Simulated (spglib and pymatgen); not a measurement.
```
CELL_PARAMETERS angstrom
      0.00000     4.11779     4.11779
      4.11779     0.00000     4.11779
      4.11779     4.11779     0.00000
ATOMIC_POSITIONS crystal
  Ba 0.25000 0.25000 0.25000
  Ba 0.75000 0.75000 0.75000
  Sc 0.00000 0.00000 0.00000
  Ir 0.50000 0.50000 0.50000
  O  0.74283 0.74283 0.25717
  O  0.25717 0.25717 0.74283
  O  0.25717 0.74283 0.74283
  O  0.74283 0.25717 0.25717
  O  0.74283 0.25717 0.74283
  O  0.25717 0.74283 0.25717
```

Question: Compute the reciprocal basis b1, b2, b3 (a_i·b_j = 2π δ_ij).

Answer: rows in 1/Å:
```
-0.7629   0.7629   0.7629
 0.7629  -0.7629   0.7629
 0.7629   0.7629  -0.7629
```

Zone volume 1.776 Å⁻³.

Question: How many irreducible k-points remain of a Γ-centred 10×10×10 mesh, with time reversal?

Answer: 47 of 1000.

Question: Which high-symmetry points and path would a band plot use?

Answer: One answer among several that fit: the path of Hinuma et al. (seekpath, lattice type cF2): Γ–X, X–U, K–Γ, Γ–L, L–W, W–X.

```json
[
 {"point": "Γ", "k1": "0.0000", "k2": "0.0000", "k3": "0.0000"},
 {"point": "X", "k1": "0.5000", "k2": "0.0000", "k3": "0.5000"},
 {"point": "U", "k1": "0.6250", "k2": "0.2500", "k3": "0.6250"},
 {"point": "K", "k1": "0.3750", "k2": "0.3750", "k3": "0.7500"},
 {"point": "L", "k1": "0.5000", "k2": "0.5000", "k3": "0.5000"},
 {"point": "W", "k1": "0.5000", "k2": "0.2500", "k3": "0.7500"}
]
```

Coordinates from mp-10302 of the Materials Project (computed, not measured). Analysis: spglib and pymatgen, 0.01 Å.
